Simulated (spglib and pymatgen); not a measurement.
Space group Cm (No. 8); a = 14.742 Å, b = 4.477 Å, c = 6.272 Å, α = 90.00°, β = 115.18°, γ = 90.00°

```csv
atom,site,symmetry,x,y,z
Mn,2a,m,0.3369,0.0000,0.3373
In,2a,m,0.1646,0.5000,0.6540
Cu,2a,m,0.4988,0.5000,0.0068
Te,2a,m,0.4932,0.0000,0.2185
Te,2a,m,0.3454,0.5000,0.5944
Te,2a,m,0.1612,0.0000,0.9390
```

**Question.** Which reflections appear in the electron diffraction pattern down [001]?

**Answer.** one of each Friedel pair, out to 0.71 1/Å (kinematic intensities, thin crystal, no double diffraction; above 0.5 % of the strongest):

```json
[
 {"hkl": "110", "g (1/Å)": "0.236", "d (Å)": "4.245", "I (%)": "0.6"},
 {"hkl": "1 -1 0", "g (1/Å)": "0.236", "d (Å)": "4.245", "I (%)": "0.6"},
 {"hkl": "400", "g (1/Å)": "0.300", "d (Å)": "3.335", "I (%)": "5.7"},
 {"hkl": "310", "g (1/Å)": "0.317", "d (Å)": "3.155", "I (%)": "6.3"},
 {"hkl": "3 -1 0", "g (1/Å)": "0.317", "d (Å)": "3.155", "I (%)": "6.3"},
 {"hkl": "510", "g (1/Å)": "0.436", "d (Å)": "2.292", "I (%)": "2.6"},
 {"hkl": "5 -1 0", "g (1/Å)": "0.436", "d (Å)": "2.292", "I (%)": "2.6"},
 {"hkl": "020", "g (1/Å)": "0.447", "d (Å)": "2.239", "I (%)": "100"},
 {"hkl": "600", "g (1/Å)": "0.450", "d (Å)": "2.224", "I (%)": "92"},
 {"hkl": "420", "g (1/Å)": "0.538", "d (Å)": "1.859", "I (%)": "2.2"},
 {"hkl": "4 -2 0", "g (1/Å)": "0.538", "d (Å)": "1.859", "I (%)": "2.2"},
 {"hkl": "800", "g (1/Å)": "0.600", "d (Å)": "1.668", "I (%)": "1.4"},
 {"hkl": "620", "g (1/Å)": "0.634", "d (Å)": "1.578", "I (%)": "48"},
 {"hkl": "6 -2 0", "g (1/Å)": "0.634", "d (Å)": "1.578", "I (%)": "48"},
 {"hkl": "330", "g (1/Å)": "0.707", "d (Å)": "1.415", "I (%)": "1.1"},
 {"hkl": "3 -3 0", "g (1/Å)": "0.707", "d (Å)": "1.415", "I (%)": "1.1"}
]
```

The structure is the DFT-relaxed one (GGA, GGA+U or r2SCAN) of Materials Project entry mp-1221781. Worked out with spglib and pymatgen to 0.01 Å.
